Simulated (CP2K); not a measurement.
The C K edge of phenylacetylene was computed by TDDFT (CP2K XAS_TDP, aug-cc-pVDZ, TDA) at these levels: PBEh(45%), PBEh(45%) + GW2X and PBEh(60%). The first three lines of C1 (bonded to C and H) with a strength over 0.0015, energy in eV and strength:

```
run           first          second           third
  1  285.69 (0.051)  286.14 (0.057)  289.06 (0.011)
  2  287.36 (0.041)  288.02 (0.047)  290.20 (0.005)
  3  281.50 (0.041)  282.16 (0.048)  284.34 (0.005)
```

**Question.** Which run is which?

Run 1: PBEh(60%) (60 % exact exchange). Run 2: PBEh(45%) + GW2X (45 % exact exchange). Run 3: PBEh(45%) (45 % exact exchange). Self-interaction lifts the core level, so the uncorrected lines rise with the share of exact exchange. The GW2X run keeps the spacings of its parent: 0.66 eV between the first two lines in run 2, 0.66 eV in run 3. Its shift is +5.86 eV, since the Kohn–Sham level at this share of exchange lies that far above the quasiparticle level.

Wall times in the study that this comes from, which may hold more runs than are used here (CP2K, core-level spectrum, C8H6, 14 atoms, basis aug-cc-pVDZ), all on 2 threads of Arm Neoverse V2, shared host:

| level | runs | wall time |
| --- | --- | --- |
| PBEh(45%), all-electron | 2 | 56 s to 2.2 min each |
| PBEh(60%), all-electron | 1 | 2.4 min |

[Banner, clock and machine lines of the logs are left out without a mark of their own.]

[Logs are printed without paths, hosts, clocks, repeated set-up lines and the standing remarks that a program may print on its own settings, such as how far it seeks lower states.]

[Hosts, paths, dates, database ids (printed as entryN), source tags and the programs' standing remarks are cut or masked in the printed files.]
